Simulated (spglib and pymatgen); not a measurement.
```yaml
crystal:
  lattice:
    - [-2.44470, 2.44470, 4.90894]
    - [2.44470, -2.44470, 4.90894]
    - [2.44470, 2.44470, -4.90894]
  atoms:
    - { symbol: Na, position: [0.75000, 0.25000, 0.50000] }
    - { symbol: Na, position: [0.25000, 0.75000, 0.50000] }
    - { symbol: Na, position: [0.50000, 0.50000, 0.00000] }
    - { symbol: Tl, position: [0.00000, 0.00000, 0.00000] }
```

Problem. Compute the reciprocal basis b1, b2, b3 (a_i·b_j = 2π δ_ij).

Solution. rows in 1/Å:
```
0.0000  1.2851  0.6400
1.2851  0.0000  0.6400
1.2851  1.2851  0.0000
```

Zone volume 2.114 Å⁻³.

Problem. Reduce the Γ-centred 10×10×10 Monkhorst–Pack mesh by symmetry and time reversal: how many points are left?

Solution. 102 of 1000.

The structure is the DFT-relaxed one (GGA, GGA+U or r2SCAN) of Materials Project entry mp-977403. By spglib and pymatgen, symprec 0.01 Å.
